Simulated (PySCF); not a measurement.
Gas-phase reaction: GeH4 + 4 O ⇌ Ge(OH)4

Computed with PySCF and rigid-rotor harmonic-oscillator thermochemistry at 1 bar. † marks an energy on the PBE0/def2-TZVP geometry and frequencies; other levels use their own. CCSD(T) freezes the core. 6-31G* has spherical d functions here. Open shells (unrestricted): O (multiplicity 3, electronic degeneracy 9); the rest are closed-shell singlets. Spin-orbit splitting is ignored; it lowers the true energy and changes the entropy of O. B3LYP is the form with VWN-RPA correlation. Ge: all electrons, no relativistic terms. Ge(OH)4: computed as isolated molecules; such fragments, hydroxides, amides, oligomers or adducts are transient or little studied in the gas. CCSD(T) isn't extrapolated to the basis-set limit; its ΔH°(298 K) is -1850.8 kJ in def2-SVP and -2007.4 kJ in def2-TZVPP. The harmonic model lacks anharmonicity and excited electronic states, which grow with temperature; levels with a mode under 35 cm⁻¹ are left out. Internal rotation in Ge(OH)4 is treated as a harmonic vibration of one conformer, which makes the entropy rough.

ΔH° and ΔS° at 298 K: B3LYP/6-31G* -1896 kJ, -512 J/K; BLYP/def2-TZVP† -2039 kJ, -512 J/K; CCSD(T)/def2-SVP† -1851 kJ, -512 J/K; HF/6-31G* -1045 kJ, -518 J/K; PBE0/def2-SVP† -1987 kJ, -512 J/K.

### Question
With the heat capacities included, give log10 K (1 bar) at 500, 600, 800, 1000, 1400 K from B3LYP/6-31G*, BLYP/def2-TZVP†, CCSD(T)/def2-SVP†, HF/6-31G*, PBE0/def2-SVP†.

### Answer
| T (K) | B3LYP/6-31G* | BLYP/def2-TZVP† | CCSD(T)/def2-SVP† | HF/6-31G* | PBE0/def2-SVP† |
|---|---|---|---|---|---|
| 500 | 171.3 | 186.3 | 166.6 | 82.1 | 180.8 |
| 600 | 138.3 | 150.8 | 134.4 | 63.9 | 146.2 |
| 800 | 97.0 | 106.4 | 94.1 | 41.1 | 103.0 |
| 1000 | 72.3 | 79.8 | 69.9 | 27.5 | 77.1 |
| 1400 | 44.0 | 49.4 | 42.3 | 11.9 | 47.4 |
